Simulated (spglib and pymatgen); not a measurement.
Space group Pna2₁ (No. 33); a = 5.429 Å, b = 5.312 Å, c = 7.647 Å, α = β = γ = 90.00°

| atom | site | symmetry | x | y | z |
|---|---|---|---|---|---|
| Ti | 4a | 1 | 0.0011 | 0.4989 | 0.5038 |
| Cd | 4a | 1 | 0.0394 | 0.0089 | 0.2527 |
| O | 4a | 1 | 0.2877 | 0.2957 | 0.4480 |
| O | 4a | 1 | 0.3042 | 0.3014 | 0.0440 |
| O | 4a | 1 | 0.0287 | 0.4086 | 0.7465 |

Expand the sites to the full conventional cell.

20 atoms, in fractional coordinates:

```
atom       x       y       z
----  ------  ------  ------
Ti    0.0011  0.4989  0.5038
Ti    0.4989  0.9989  0.0038
Ti    0.5011  0.0011  0.5038
Ti    0.9989  0.5011  0.0038
Cd    0.0394  0.0089  0.2527
Cd    0.4606  0.5089  0.7527
Cd    0.5394  0.4911  0.2527
Cd    0.9606  0.9911  0.7527
O     0.2123  0.7957  0.9480
O     0.2877  0.2957  0.4480
O     0.7123  0.7043  0.9480
O     0.7877  0.2043  0.4480
O     0.1958  0.8014  0.5440
O     0.3042  0.3014  0.0440
O     0.6958  0.6986  0.5440
O     0.8042  0.1986  0.0440
O     0.0287  0.4086  0.7465
O     0.4713  0.9086  0.2465
O     0.5287  0.0914  0.7465
O     0.9713  0.5914  0.2465
```

The structure is the DFT-relaxed one (GGA, GGA+U or r2SCAN) of Materials Project entry mp-5052. (spglib and pymatgen; tolerance 0.01 Å.)
